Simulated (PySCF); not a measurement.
PySCF job for CH6SSiZn, SMILES [Zn]([SiH3])[S]C, TDDFT-LC-ωPBE/def2-SVPD. Geometry: ωB97X-D3(BJ)/def2-SVP. The structure was generated by enumeration; whether it is a known compound was not checked. One conformer was computed; it need not be the lowest.

```python
import numpy as np
from pyscf import gto, scf, dft, tdscf

mol = gto.M(
    atom='''
    Zn    0.27788916    0.11036067    0.13636397
    S    -0.18866659   -0.54046897   -1.89148205
    C    -1.95887958   -0.95192198   -1.66897212
    H    -2.10901295   -1.75790598   -0.93557666
    H    -2.33589550   -1.30499120   -2.63953984
    H    -2.55515454   -0.07575907   -1.37430042
    Si    0.76991650    0.80609529    2.32904462
    H     0.17464433   -0.11768635    3.34444075
    H     0.23686724    2.17531019    2.60997343
    H     2.24498854    0.84391380    2.57500462
    ''',
    basis='def2-SVPD',
    charge=0,
    spin=0,
    max_memory=1600,
    verbose=4,
)
mf = dft.RKS(mol, xc='lc_wpbe').density_fit(auxbasis='def2-universal-jkfit')
mf.grids.level = 3
mf.conv_tol = 1e-9
mf.max_cycle = 100
mf.kernel()
mf.grids = dft.Grids(mol).set(level=1).build(with_non0tab=True)  # coarser grid for the response kernel
td = tdscf.TDDFT(mf)
td.singlet = True
td.nstates = 10
td.conv_tol = 1e-4
td.positive_eig_threshold = 1e-6
td.kernel(x0=td.get_init_guess(mf, 15))
td.analyze()
tt = tdscf.TDA(mf)
tt.singlet = False
tt.nstates = 4
tt.conv_tol = 1e-4
tt.positive_eig_threshold = 1e-6
tt.kernel(x0=tt.get_init_guess(mf, 9))
tt.analyze(verbose=3)
```

Log of the run:

```
PySCF version 2.14.0

[INPUT] verbose = 4
[INPUT] num. atoms = 10
[INPUT] num. electrons = 72
[INPUT] charge = 0
[INPUT] spin (= nelec alpha-beta = 2S) = 0
[INPUT] symmetry False subgroup None
[INPUT] Mole.unit = angstrom
[INPUT] Symbol           X                Y                Z      unit          X                Y                Z       unit  Magmom
[INPUT]  1 Zn     0.277889160000   0.110360670000   0.136363970000 AA    0.525134405385   0.208551441224   0.257690556558 Bohr   0.0
[INPUT]  2 S     -0.188666590000  -0.540468970000  -1.891482050000 AA   -0.356528183956  -1.021338332126  -3.574383044031 Bohr   0.0
[INPUT]  3 C     -1.958879580000  -0.951921980000  -1.668972120000 AA   -3.701745917203  -1.798871834154  -3.153900216335 Bohr   0.0
[INPUT]  4 H     -2.109012950000  -1.757905980000  -0.935576660000 AA   -3.985456868661  -3.321960854935  -1.767983655935 Bohr   0.0
[INPUT]  5 H     -2.335895500000  -1.304991200000  -2.639539840000 AA   -4.414202750604  -2.466075962968  -4.988007392478 Bohr   0.0
[INPUT]  6 H     -2.555154540000  -0.075759070000  -1.374300420000 AA   -4.828542286539  -0.143163893752  -2.597051406675 Bohr   0.0
[INPUT]  7 Si     0.769916500000   0.806095290000   2.329044620000 AA    1.454931323784   1.523299328402   4.401256463692 Bohr   0.0
[INPUT]  8 H      0.174644330000  -0.117686350000   3.344440750000 AA    0.330029952908  -0.222394970100   6.320077057335 Bohr   0.0
[INPUT]  9 H      0.236867240000   2.175310190000   2.609973430000 AA    0.447614211482   4.110740495076   4.932134975092 Bohr   0.0
[INPUT] 10 H      2.244988540000   0.843913800000   2.575004620000 AA    4.242413493387   1.594765954741   4.866053501290 Bohr   0.0

nuclear repulsion = 379.996017471294
number of shells = 65
number of NR pGTOs = 253
number of NR cGTOs = 153
basis = def2-SVPD
ecp = {}


******** <class 'pyscf.df.df_jk.DFRKS'> ********
method = DFRKS
initial guess = minao
damping factor = 0
level_shift factor = 0
DIIS = <class 'pyscf.scf.diis.CDIIS'>
diis_start_cycle = 1
diis_space = 8
diis_damp = 0
SCF conv_tol = 1e-09
SCF conv_tol_grad = None
SCF max_cycles = 100
direct_scf = False
XC library pyscf.dft.libxc version 7.1.2
    S. Lehtola, C. Steigemann, M. J. T. Oliveira, and M. A. L. Marques,  SoftwareX 7, 1–5 (2018)
XC functionals = lc_wpbe
    O. A. Vydrov and G. E. Scuseria,  J. Chem. Phys. 125, 234109 (2006)
radial grids:
    Treutler-Ahlrichs [JCP 102, 346 (1995); DOI:10.1063/1.469408] (M4) radial grids

becke partition: Becke, JCP 88, 2547 (1988); DOI:10.1063/1.454033
pruning grids: <function nwchem_prune>
grids dens level: 3
symmetrized grids: False
atomic radii adjust function: <function treutler_atomic_radii_adjust>
small_rho_cutoff = 0
Set gradient conv threshold to 3.16228e-05
Initial guess from minao.
tot grids = 131672
Create RSH-DF object <pyscf.df.df.DF object> for omega=0.4
******** <class 'pyscf.df.df.DF'> ********
auxbasis = auxmol.basis = def2-universal-jkfit
init E= -2507.4525589879
  HOMO = -0.292694494014959  LUMO = -0.0103496775637602  gap/eV = 7.68299
cycle= 1 E= -2507.79218702108  delta_E= -0.34  |g|= 0.558  |ddm|= 3.47
  HOMO = -0.296690627479209  LUMO = -0.00456772544216477  gap/eV = 7.94907
cycle= 2 E= -2507.81214294411  delta_E= -0.02  |g|= 0.607  |ddm|= 1.51
  HOMO = -0.332439398036051  LUMO = 0.0174485575826768  gap/eV = 9.52094
cycle= 3 E= -2507.86368314569  delta_E= -0.0515  |g|= 0.063  |ddm|= 0.716
  HOMO = -0.347109882055685  LUMO = 0.0240015646539629  gap/eV = 10.09846
cycle= 4 E= -2507.86479791026  delta_E= -0.00111  |g|= 0.0246  |ddm|= 0.158
  HOMO = -0.343291569296315  LUMO = 0.0243939406050027  gap/eV = 10.00523
cycle= 5 E= -2507.86504938877  delta_E= -0.000251  |g|= 0.00552  |ddm|= 0.0679
  HOMO = -0.343460942363787  LUMO = 0.0240302438309365  gap/eV = 9.99994
cycle= 6 E= -2507.86506499604  delta_E= -1.56e-05  |g|= 0.00186  |ddm|= 0.0199
  HOMO = -0.343604334659459  LUMO = 0.0240162953611254  gap/eV = 10.00347
cycle= 7 E= -2507.86506683253  delta_E= -1.84e-06  |g|= 0.000623  |ddm|= 0.00591
  HOMO = -0.343533725382761  LUMO = 0.0240230449689331  gap/eV = 10.00173
cycle= 8 E= -2507.86506710592  delta_E= -2.73e-07  |g|= 0.000173  |ddm|= 0.0022
  HOMO = -0.343585722649913  LUMO = 0.0240189284570631  gap/eV = 10.00303
cycle= 9 E= -2507.86506707858  delta_E= 2.73e-08  |g|= 4.04e-05  |ddm|= 0.000669
  HOMO = -0.343581679120193  LUMO = 0.0240216019270179  gap/eV = 10.00299
cycle= 10 E= -2507.86506708084  delta_E= -2.26e-09  |g|= 1.49e-05  |ddm|= 0.0002
  HOMO = -0.343582607482635  LUMO = 0.0240215955816661  gap/eV = 10.00302
cycle= 11 E= -2507.8650670811  delta_E= -2.63e-10  |g|= 5.35e-06  |ddm|= 6.8e-05
  HOMO = -0.343582880985349  LUMO = 0.0240219844056444  gap/eV = 10.00304
Extra cycle  E= -2507.86506708111  delta_E= -1e-11  |g|= 4.64e-06  |ddm|= 1.91e-05
converged SCF energy = -2507.86506708111
tot grids = 40184
Overwritten attributes  positive_eig_threshold  of <class 'pyscf.tdscf.rks.TDDFT'>


******** <class 'pyscf.tdscf.rks.TDDFT'> for <class 'pyscf.df.df_jk.DFRKS'> ********
nstates = 10 singlet
deg_eia_thresh = 1.000e-03
wfnsym = None
conv_tol = 0.0001
eigh lindep = 1e-12
eigh level_shift = 0
eigh max_cycle = 100


Excitation energies (eV)
[4.92166671 5.4587978  5.75765203 5.7657688  5.89719249 6.84799917
 6.95569476 7.10458294 7.60653965 7.70665508]

** Singlet excitation energies and oscillator strengths **
Excited State   1:      4.92167 eV    251.92 nm  f=0.0001
      36 -> 37       -0.65949
      36 -> 41        0.11169
Excited State   2:      5.45880 eV    227.13 nm  f=0.0136
      35 -> 37       -0.66265
      36 -> 38       -0.16986
Excited State   3:      5.75765 eV    215.34 nm  f=0.0016
      35 -> 38       -0.54395
      36 -> 38       -0.13195
      36 -> 39        0.36281
      36 -> 43        0.11939
Excited State   4:      5.76577 eV    215.03 nm  f=0.0376
      35 -> 37       -0.16327
      35 -> 38       -0.11150
      35 -> 39        0.14945
      36 -> 38        0.62921
Excited State   5:      5.89719 eV    210.24 nm  f=0.0545
      35 -> 38       -0.40232
      36 -> 39       -0.51922
      36 -> 40       -0.12107
      36 -> 43       -0.16390
Excited State   6:      6.84800 eV    181.05 nm  f=0.8528
      34 -> 40       -0.11085
      35 -> 39       -0.64951
      35 -> 43       -0.10310
      36 -> 38        0.14534
Excited State   7:      6.95569 eV    178.25 nm  f=0.0042
      36 -> 37       -0.17275
      36 -> 41       -0.52296
      36 -> 45       -0.15278
      36 -> 50        0.20924
      36 -> 51        0.26219
Excited State   8:      7.10458 eV    174.51 nm  f=0.0425
      34 -> 37        0.58984
      35 -> 41       -0.28144
      35 -> 51        0.10116
Excited State   9:      7.60654 eV    163.00 nm  f=0.0485
      34 -> 38       -0.61348
      35 -> 44       -0.19880
      36 -> 50        0.10105
Excited State  10:      7.70666 eV    160.88 nm  f=0.0285
      36 -> 40        0.58871
      36 -> 42       -0.19548
      36 -> 43       -0.23757
      36 -> 50       -0.10977

** Transition electric dipole moments (AU) **
state          X           Y           Z        Dip. S.      Osc.
  1        -0.0071      0.0309     -0.0079      0.0011      0.0001
  2         0.3041      0.0597     -0.0744      0.1016      0.0136
  3        -0.0768     -0.0225     -0.0715      0.0115      0.0016
  4         0.3567      0.1799      0.3270      0.2665      0.0376
  5        -0.1506      0.5768     -0.1482      0.3774      0.0545
  6         0.5565      0.6862      2.0742      5.0828      0.8528
  7        -0.0540      0.1339     -0.0606      0.0245      0.0042
  8         0.3112     -0.0122     -0.3835      0.2440      0.0425
  9         0.1150     -0.4837      0.1137      0.2601      0.0485
 10         0.0945     -0.3658      0.0893      0.1507      0.0285

** Transition velocity dipole moments (imaginary part, AU) **
state          X           Y           Z        Dip. S.      Osc.
  1         0.0001      0.0011     -0.0003      0.0000      0.0000
  2         0.0590      0.0113     -0.0148      0.0038      0.0127
  3        -0.0164     -0.0059     -0.0139      0.0005      0.0016
  4         0.0778      0.0375      0.0649      0.0117      0.0368
  5        -0.0337      0.1288     -0.0332      0.0188      0.0579
  6         0.1417      0.1751      0.5290      0.3306      0.8758
  7        -0.0145      0.0383     -0.0168      0.0020      0.0051
  8         0.0753     -0.0032     -0.0950      0.0147      0.0376
  9         0.0311     -0.1323      0.0310      0.0194      0.0464
 10         0.0271     -0.1047      0.0256      0.0123      0.0291

** Transition magnetic dipole moments (imaginary part, AU) **
state          X           Y           Z
  1         0.0920     -0.0980     -0.4675
  2         0.1377     -0.5391      0.1394
  3         0.8450      0.1724     -0.0373
  4         0.1373      0.2111     -0.0512
  5         0.2656      0.0015     -0.2666
  6        -0.1888      0.7278     -0.1831
  7         0.0221      0.0787      0.2969
  8         0.2129     -0.7648      0.2070
  9         0.3089      0.1251      0.1738
 10         0.4084      0.1720      0.2802
Overwritten attributes  positive_eig_threshold  of <class 'pyscf.tdscf.rks.TDA'>


******** <class 'pyscf.tdscf.rks.TDA'> for <class 'pyscf.df.df_jk.DFRKS'> ********
nstates = 4 triplet
deg_eia_thresh = 1.000e-03
wfnsym = None
conv_tol = 0.0001
eigh lindep = 1e-12
eigh level_shift = 0
eigh max_cycle = 100


Excitation energies (eV)
[4.66977326 4.76499948 5.05859097 5.14225251]

** Triplet excitation energies and oscillator strengths **
Excited State   1:      4.66977 eV    265.50 nm  f=0.0000
Excited State   2:      4.76500 eV    260.20 nm  f=0.0000
Excited State   3:      5.05859 eV    245.10 nm  f=0.0000
Excited State   4:      5.14225 eV    241.11 nm  f=0.0000
```

The run converged.
